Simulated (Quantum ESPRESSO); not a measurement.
**Ca$_{2}$H$_{3}$Br (P-3m1) under strain**

```
Ca2BrH3
1.0
    3.90294     0.00000     0.00000
   -1.95147     3.38005     0.00000
    0.00000     0.00000     6.85353
Ca H Br
2 3 1
Direct
  0.66667   0.33333   0.18576
  0.33333   0.66667   0.81424
  0.66667   0.33333   0.85048
  0.33333   0.66667   0.14952
  0.00000   0.00000   0.00000
  0.00000   0.00000   0.50000
```
The cell comes from the Materials Project (a computed structure). It is Ca2H3Br in P-3m1; whether this form has been observed was not checked. Stability against distortions was not tested.

Isotropic strain: all lattice vectors are scaled together, so the volume changes by about three times as much; fractional positions kept.

Method: field gradients by a PBE PAW density (pw.x of a modified build of Quantum ESPRESSO, JTH datasets) with the all-electron reconstruction of Petrilli and co-workers, 30 Ha, k-mesh 7×7×4 through Γ. Values are those of the named site's first atom. Cores are frozen. Against all-electron runs on small test molecules, this scheme's |Vzz| missed by −3 to +1 % on H, −5 % on Br. Ca had no test against all-electron runs.

Unchanged cell: Vzz Ca (a.u.) = 0.176, Vzz Br (a.u.) = 0.585.

**Question.** How do these values move along the path (lattice scale factor: 0.98, 1.02)?

**Answer.** 
```json
[
 {"lattice scale factor": "0.98", "Vzz Ca (a.u.)": "0.185", "Vzz Br (a.u.)": "0.569"},
 {"lattice scale factor": "1", "Vzz Ca (a.u.)": "0.176", "Vzz Br (a.u.)": "0.585"},
 {"lattice scale factor": "1.02", "Vzz Ca (a.u.)": "0.167", "Vzz Br (a.u.)": "0.596"}
]
```
